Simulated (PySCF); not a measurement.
BeF, SMILES [F][Be+], charge +1. Atoms are numbered in the order given.

```xyz
2

Be     0.0000     0.0000    -0.9123
F      0.0000     0.0000     0.4055
```
Charge +1, spin multiplicity 1.

The structure is a stationary point at PBE0-D3(BJ)/def2-TZVPD. The multiplicity is an assumed one; other spin states were not compared.

Computed with PySCF with B3LYP/def2-TZVPD.

Isolated molecule, no solvent.

Computed frontier levels, gap, dipole moment and polarisability:
| Property | Value |
|---|---|
| highest occupied level | -19.12 eV |
| lowest empty level | -11.75 eV |
| orbital gap | 7.36 eV |
| dipole moment about the centre of nuclear charge | 7.64 D |
| mean static polarisability | 7.3 bohr³ (1.08 Å³) |
| polarisability, principal values | 6.9, 6.9, 8.2 bohr³ |
